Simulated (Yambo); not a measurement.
Yambo run on InP (wurtzite, space group P6_3mc, No. 186). The wavefunctions come from this Quantum ESPRESSO step (PBE, PseudoDojo stringent norm-conserving files, scalar-relativistic):

```
&CONTROL
  calculation = 'nscf'
  pseudo_dir = './pseudo'
  outdir = './out'
/
&SYSTEM
  ibrav = 0
  nat = 4
  ntyp = 2
  ecutwfc = 82.0
  ecutrho = 328.0
  occupations = 'fixed'
  force_symmorphic = .true.
  nbnd = 453
/
&ELECTRONS
  conv_thr = 4e-09
  diago_full_acc = .true.
  diago_thr_init = 1e-08
/
ATOMIC_SPECIES
P 30.9738 P.upf
In 114.8180 In.upf
CELL_PARAMETERS angstrom
  4.151768810890   0.000000000000   0.000000000000
 -2.075884405445   3.595537260870   0.000000000000
  0.000000000000   0.000000000000   6.810429879000
ATOMIC_POSITIONS crystal
P   0.666666667000   0.333333333000   0.874815773600
P   0.333333333667   0.666666666333   0.374815773600
In   0.666666667000   0.333333333000   0.500184226400
In   0.333333333667   0.666666666333   0.000184226400
K_POINTS automatic
3 3 2 0 0 0
```

Yambo input:

```
rim_cut
gw0
dyson
el_el_corr
HF_and_locXC
ppa
em1d
RandQpts= 1000000
RandGvec= 1 Ry
EXXRLvcs= 82 Ry
VXCRLvcs= 328 Ry
Chimod= "HARTREE"
% BndsRnXp
 9 | 452 |
%
NGsBlkXp= 15 Ry
% LongDrXp
 1.0 | 1.0 | 1.0 |
%
PPAPntXp= 27.2114 eV
% GbndRnge
 1 | 452 |
%
GTermKind= "BG"
DysSolver= "n"
ExtendOut
% QPkrange
 1 | 1 | 26 | 27 |
 2 | 2 | 26 | 27 |
 5 | 5 | 26 | 27 |
 6 | 6 | 26 | 27 |
%
```

k points by index: 1 = Γ, 2 = A, 5 = K, 6 = H.

Table of the .qp output:

```
#    K-point    Band    Eo [eV]    E [eV]    E-Eo [eV]    Vxc [eV]    Vnlxc [eV]    Sc|Eo [eV]    Sc|E [eV]    dSc/dw|Eo [eV]    Re(Z)    Im(Z)
#
    1    26    0.000000    -0.740117    -0.740117    -12.88354    -14.87039    1.033722    1.246733    -7.830665    0.776532    -0.001488
    1    27    0.720730    0.678854    -0.041876    -11.80293    -7.765498    -4.090337    -4.079310    -7.183691    0.791139    -0.001410
    2    26    -0.561927    -1.318578    -0.756651    -12.52659    -14.73703    1.235871    1.453796    -7.836207    0.776409    -0.001510
    2    27    1.796701    1.751125    -0.045576    -11.23959    -6.972500    -4.324503    -4.312670    -7.083474    0.793451    -0.001427
    5    26    -2.301051    -3.094299    -0.793248    -11.28929    -13.85958    1.547049    1.777040    -7.888411    0.775254    -0.001602
    5    27    2.605632    2.349694    -0.255938    -8.839897    -5.186883    -3.970286    -3.908953    -6.524089    0.806608    -0.001418
    6    26    -1.443960    -2.184964    -0.741004    -11.97051    -14.22705    1.301128    1.515541    -7.872656    0.775603    -0.001539
    6    27    2.540517    2.488895    -0.051622    -11.01585    -6.931857    -4.148758    -4.135616    -6.943465    0.796704    -0.001424
```
(The two width columns are left out.) Convergence of these settings isn't established.

Spin-orbit coupling is not included.

Geometry relaxed with PBEsol.

This is not the ordinary phase of the substance; no match was found in the copy of COD used, and its stability was not checked.
